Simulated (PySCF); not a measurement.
Gas-phase reaction: N2O + 3 InI ⇌ InI3 + In2O + 2 N

Computed with PySCF and rigid-rotor harmonic-oscillator thermochemistry at 1 bar. † marks an energy on the PBE0/def2-TZVP geometry and frequencies. CCSD(T) freezes the core. Open shells (unrestricted): N (multiplicity 4); the rest are closed-shell singlets. B3LYP is the form with VWN-RPA correlation. I, In: scalar-relativistic def2 core potential, no spin-orbit coupling. CCSD(T) isn't extrapolated to the basis-set limit; its ΔH°(298 K) is 574.0 kJ in def2-SVP and 590.4 kJ in def2-TZVPP. The harmonic model lacks anharmonicity and excited electronic states, which grow with temperature; levels with a mode under 35 cm⁻¹ are left out. Soft modes under 120 cm⁻¹ make the harmonic entropy rough for InI3, In2O. Warning, large T1 diagnostic: In2O (CCSD(T)/def2-TZVPP†).

ΔH° and ΔS° at 298 K: B3LYP/def2-TZVP† 728 kJ, -11 J/K; CCSD(T)/def2-SVP† 574 kJ, -11 J/K; CCSD(T)/def2-TZVPP† 590 kJ, -11 J/K; M06-2X/def2-TZVP† 650 kJ, -11 J/K.

Q: With the heat capacities included, give log10 K (1 bar) at 600, 1600, 1800, 2000, 2500 K from B3LYP/def2-TZVP†, CCSD(T)/def2-SVP†, CCSD(T)/def2-TZVPP†, M06-2X/def2-TZVP†.

A: 
| T (K) | B3LYP/def2-TZVP† | CCSD(T)/def2-SVP† | CCSD(T)/def2-TZVPP† | M06-2X/def2-TZVP† |
|---|---|---|---|---|
| 600 | -63.7 | -50.3 | -51.7 | -56.9 |
| 1600 | -23.2 | -18.2 | -18.7 | -20.7 |
| 1800 | -20.5 | -16.0 | -16.5 | -18.2 |
| 2000 | -18.2 | -14.2 | -14.6 | -16.2 |
| 2500 | -14.2 | -11.0 | -11.4 | -12.6 |
